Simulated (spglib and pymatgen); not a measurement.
PrYAl4 structure problem

PrYAl$_{4}$: cubic, a = 7.9583 Å, b = 7.9583 Å, c = 7.9583 Å, α = 90.00°, β = 90.00°, γ = 90.00°.

Problem. Give the spacings of the planes (0 -2 3) and (1 3 -2) and the angle between them.

Solution. d(0 -2 3) = 2.207 Å, d(1 3 -2) = 2.127 Å, angle between normals 152.8°; both lie in the zone [-5 3 2].

Problem. Compute d for (0 3 -2) and (-2 2 1) and their interplanar angle.

Solution. d(0 3 -2) = 2.207 Å, d(-2 2 1) = 2.653 Å, angle between normals 68.3°; both lie in the zone [746].

Problem. Give the spacings of the planes (0 -2 3) and (021) and the angle between them.

Solution. d(0 -2 3) = 2.207 Å, d(021) = 3.559 Å, angle between normals 97.1°; both lie in the zone [-1 0 0].

Structure: Materials Project mp-1219708, relaxed with DFT. (spglib and pymatgen; tolerance 0.01 Å.)
